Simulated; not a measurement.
**TaC (rock salt), cut as [001] wire, 2 by 2 atomic columns, bare {100} faces**

Cell contents Ta4C4 (8 atoms). The cell is periodic, with vacuum round the object.

These are PBE (plane waves to 420 eV, PAW) values and carry that method's errors.

k-points: Γ-centred 1×1×10 mesh; occupations: Fermi-Dirac, 0.050 eV; spin-polarised, moments started parallel. Scalar-relativistic, no spin-orbit coupling.

 The relaxation kept the symmetry of its start, so a lower minimum of less symmetry isn't excluded.

```
Quantity                                                                                                                                    Result
----------------------------------------------------------------------------------------------------------  --------------------------------------
electronic character                                                                                        metallic (bands cross the Fermi level)
work function                                                                                                                              3.46 eV
band crossings of the Fermi level between zone centre and edge, on the k-points solved (each spin counted)                                       6
excess energy per atom over the reference cells TaC                                                                                  1.369 eV/atom
excess energy per length                                                                                                                2.544 eV/Å
net moment                                                                                                                                 0.00 μB
started magnetic order                                                                                             not kept, by the code's warning
relaxed period along the axis                                                                                                              4.305 Å
change of the period from that of the bulk or sheet                                                                                        -3.82 %
change of bonding against the cut                                                                                                             none
number of neighbours within 2.567 Å                                                                                                  4 for 8 atoms
mean C-Ta distance (least to greatest)                                                                                    2.153 Å (2.139 to 2.167)
cost of relaxation and final run                                                                                      very roughly 0.07 core-hours
```
